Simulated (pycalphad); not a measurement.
**Phase fractions of Cu-13.34Mg (wt.%)**

Source of the numbers: pycalphad with the COST 507 light-alloy database (1999); pressure 1 atm. The database dates from 1999; later assessments differ in places, in temperatures and in the compounds included. Phase fractions are per mole of atoms. Diffusion is slow at the low end, where real alloys seldom reach equilibrium.

| T (K) | liquid | LAVES_C15 | fcc |
|---|---|---|---|
| 1075 | 1.000 | - | - |
| 1025 | 0.365 | 0.635 | - |
| 975 | - | 0.893 | 0.107 |
| 925 | - | 0.887 | 0.113 |
| 875 | - | 0.881 | 0.119 |
| 825 | - | 0.876 | 0.124 |
| 775 | - | 0.872 | 0.128 |
| 725 | - | 0.868 | 0.132 |
| 675 | - | 0.865 | 0.135 |
| 625 | - | 0.863 | 0.137 |
| 575 | - | 0.861 | 0.139 |
| 525 | - | 0.860 | 0.140 |
| 475 | - | 0.859 | 0.141 |
| 425 | - | 0.859 | 0.141 |
| 375 | - | 0.860 | 0.140 |

Database names, with the compositions (at.%) that they take in these runs: LAVES_C15: Cu 67-69 Mg 31-33.
